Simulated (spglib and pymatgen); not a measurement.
# Ti3Zn: one structure

The cell below is in an arbitrary setting: basis, origin, orientation and order of atoms are not standard.

```
CELL_PARAMETERS angstrom
     -1.96332     1.96332     4.19140
      0.00000    -3.92665     0.00000
      3.92665     0.00000     0.00000
ATOMIC_POSITIONS crystal
  Ti 0.80750 0.61756 0.45731
  Ti 0.30750 0.86756 0.20731
  Ti 0.80750 0.11756 0.95731
  Zn 0.30750 0.36756 0.70731
```

Problem. Determine the space group and list the independent atoms.

Solution. Tetragonal, point group 4/mmm, Pearson symbol tI8; the primitive cell holds 4 atoms. Sites, in one of the equivalent choices of origin:

Space group I4/mmm (No. 139); a = 3.927 Å, b = 3.927 Å, c = 8.383 Å, α = 90.00°, β = 90.00°, γ = 90.00°

```
atom  site  symmetry       x       y       z
----  ----  --------  ------  ------  ------
Ti      4d      -4m2  0.0000  0.5000  0.2500
Ti      2b     4/mmm  0.0000  0.0000  0.5000
Zn      2a     4/mmm  0.0000  0.0000  0.0000
```

The structure is the DFT-relaxed one (GGA, GGA+U or r2SCAN) of Materials Project entry mp-1187474. Analysis: spglib and pymatgen, 0.01 Å.
